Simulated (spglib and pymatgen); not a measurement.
## TePb$_{2}$Se structure problem

```cif
data_Pb2SeTe
_chemical_formula_sum 'Te1 Pb2 Se1'
_space_group_name_H-M_alt 'P 1'
_space_group_IT_number 1
_cell_length_a 7.78041
_cell_length_b 7.78041
_cell_length_c 7.78041
_cell_angle_alpha 33.574
_cell_angle_beta 33.574
_cell_angle_gamma 33.574
loop_
_space_group_symop_operation_xyz
  'x, y, z'
loop_
_atom_site_label
_atom_site_type_symbol
_atom_site_fract_x
_atom_site_fract_y
_atom_site_fract_z
_atom_site_occupancy
Te1 Te 0.50000 0.50000 0.50000 1
Pb1 Pb 0.74470 0.74470 0.74470 1
Pb2 Pb 0.25530 0.25530 0.25530 1
Se1 Se 0.00000 0.00000 0.00000 1
```

Question: Reduce this cell to its standard setting and name the space group.

Answer: Trigonal, point group -3m, Pearson symbol hR4; the primitive cell holds 4 atoms. Sites, in one of the equivalent choices of origin:

Space group R-3m, hexagonal axes (No. 166); a = 4.4942 Å, b = 4.4942 Å, c = 22.0050 Å, α = 90.00°, β = 90.00°, γ = 120.00°

```csv
atom,site,symmetry,x,y,z
Te,3b,-3m,0.0000,0.0000,0.5000
Pb,6c,3m,0.0000,0.0000,0.2553
Se,3a,-3m,0.0000,0.0000,0.0000
```

Structure: Materials Project mp-1217291, relaxed with DFT. Analysis: spglib and pymatgen, 0.01 Å.
